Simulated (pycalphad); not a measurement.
Source of the numbers: pycalphad with the COST 507 light-alloy database (1999); pressure 1 atm. The data set is of 1999 and partly superseded. Amounts are mole fractions of atoms.

Give the equilibrium state of Sn-73.45Zn (wt.%) at 352 °C.


```
T = 625.00 K, P = 101325 Pa, N = 1 mol of atoms
G = -31409 J/mol, H = 13290 J/mol, S = 71.52 J/(mol K)  (SER reference)
chemical potentials (J/mol): Sn -40524, Zn -29595
phase             fraction      x(Sn)      x(Zn)
HCP_ZN              0.5981     0.0020     0.9980
LIQUID              0.4019     0.4100     0.5900
```

Give the equilibrium state of Sn-73.45Zn (wt.%) at 52 °C.


```
T = 325.00 K, P = 101325 Pa, N = 1 mol of atoms
G = -14076 J/mol, H = 696 J/mol, S = 45.45 J/(mol K)  (SER reference)
chemical potentials (J/mol): Sn -16670, Zn -13560
phase             fraction      x(Sn)      x(Zn)
HCP_ZN              0.8337   6.46e-06     1.0000
BCT_A5              0.1663     0.9981     0.0019
```

HCP_ZN is hcp (Zn); BCT_A5 is bct (Sn).
